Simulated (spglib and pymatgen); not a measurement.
Simulated powder pattern, Cu Kα1, λ = 1.54056 Å (kinematic, ideal powder, no thermal factors, no anomalous dispersion; the 14 strongest lines at most, above 1 %, up to 2θ = 90°):

```
2θ (°)  I/Imax (%)
------  ----------
26.77           65
27.61           14
31.37           26
33.90           39
37.63           27
38.46           42
41.62          100
44.14           16
44.99           56
46.85           40
50.57           16
52.94           24
67.32           15
79.11           22
```

Pick the candidate that matches the pattern.
A) Ni19Ge12, C2 (No. 5), a = 11.6507 Å, b = 6.7117 Å, c = 10.0632 Å, α = γ = 90.00°, β = 90.07°
B) Hf3Ge, P4₂/n, origin choice 1 (No. 86), a = b = 10.9174 Å, c = 5.4062 Å, α = β = γ = 90.00°
C) Ge2Pt3, Pnma (No. 62), a = 12.2993 Å, b = 7.5853 Å, c = 6.9124 Å, α = β = γ = 90.00°
D) OsPt4, R-3m, hexagonal axes (No. 166), a = b = 2.7964 Å, c = 34.1334 Å, α = β = 90.00°, γ = 120.00°

C, Ge2Pt3, Pnma (No. 62), a = 12.2993 Å, b = 7.5853 Å, c = 6.9124 Å, α = β = γ = 90.00°

Other candidates: Hf3Ge, DFT-relaxed, Materials Project mp-1202616; Ni19Ge12, DFT-relaxed, Materials Project mp-30082; OsPt4, DFT-relaxed, Materials Project mp-1220039.

Structure: Materials Project mp-21673, relaxed with DFT. (spglib and pymatgen; tolerance 0.01 Å.)
